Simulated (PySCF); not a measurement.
Ligands exchanged one at a time, In F-NH2. All species are isolated molecules in the gas phase. One relaxed conformer stands for each flexible species; it need not be the lowest. Strings in code marks are SMILES.

The S1–T1 gap (TDA) from two functionals at the same geometries (r2SCAN-D4/def2-TZVP), both in PySCF: PBE-D3(BJ)/def2-TZVP and r2SCAN-D4/def2-TZVP. Excitations are Tamm–Dancoff values on a coarser integration grid. The basis has no diffuse functions, so Rydberg states are missing or too high.

```json
[
 {"species": "0 of 3 F replaced by NH2 (`[F][In]([F])[F]`)", "PBE-D3(BJ)/def2-TZVP (eV)": "0.51", "r2SCAN-D4/def2-TZVP (eV)": "0.61"},
 {"species": "1 of 3 F replaced by NH2", "PBE-D3(BJ)/def2-TZVP (eV)": "0.83", "r2SCAN-D4/def2-TZVP (eV)": "1.01"},
 {"species": "2 of 3 F replaced by NH2", "PBE-D3(BJ)/def2-TZVP (eV)": "0.48", "r2SCAN-D4/def2-TZVP (eV)": "0.61"},
 {"species": "3 of 3 F replaced by NH2", "PBE-D3(BJ)/def2-TZVP (eV)": "0.53", "r2SCAN-D4/def2-TZVP (eV)": "0.70"}
]
```

Over these rows, drawn at random from the members with no instability flagged (it was tested for open shells, ions and some series alone), PBE minus r2SCAN-D4: mean -0.15 eV, from -0.18 eV to -0.10 eV.
